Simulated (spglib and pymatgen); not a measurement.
Space group I4₁/amd, origin choice 1 (No. 141); a = 7.1124 Å, b = 7.1124 Å, c = 6.2506 Å, α = 90.00°, β = 90.00°, γ = 90.00°

| atom | site | symmetry | x | y | z |
|---|---|---|---|---|---|
| Y | 4b | -4m2 | 0.0000 | 0.0000 | 0.5000 |
| Cr | 4a | -4m2 | 0.0000 | 0.0000 | 0.0000 |
| O | 16h | .m. | 0.1837 | 0.0000 | 0.1734 |

Problem. Do the factor-group analysis of the Γ-point phonons.

Solution. Point group 4/mmm, 12 atoms in the primitive cell, 36 modes. Γ = 2A1g + A2g + 4B1g + B2g + 5Eg + A1u + 4A2u + B1u + 2B2u + 5Eu. Acoustic: A2u + Eu. IR active: 3A2u + 4Eu. Raman active: 2A1g + 4B1g + B2g + 5Eg. Silent: A2g + A1u + B1u + 2B2u. (Labels as in phonopy's character tables, standard setting.)

Coordinates from mp-18825 of the Materials Project (computed, not measured). Analysis: spglib and pymatgen, 0.01 Å.
